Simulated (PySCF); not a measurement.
BH3Na, SMILES [BH3-][Na], charge -1. Atoms are numbered in the order given.

```xyz
5

B      0.0000     0.0000    -1.7029
Na     0.0000     0.0000     1.2597
H      1.0367    -0.5985    -1.7808
H      0.0000     1.1971    -1.7808
H     -1.0367    -0.5985    -1.7808
```
Charge -1, spin multiplicity 1.

Coordinates come from a B3LYP-D3(BJ)/def2-TZVPD optimisation.

All values below come from B3LYP/pcJ-1 in PySCF.

Isotropic couplings with Fermi-contact, spin-dipole and both spin-orbit terms, one fixed conformer, no vibrational averaging. Isotopes: 11B, 1H.

Estimate the spin–spin coupling constants. (An estimate is asked for; the answer gives what the named calculation found.)


| pair | bonds apart | J (Hz) |
|---|---|---|
| B1–H3 | 1 | 123.7 |
| B1–H4 | 1 | 123.7 |
| B1–H5 | 1 | 123.7 |
| H3–H4 | 2 | 15.2 |
| H3–H5 | 2 | 15.2 |
| H4–H5 | 2 | 15.2 |
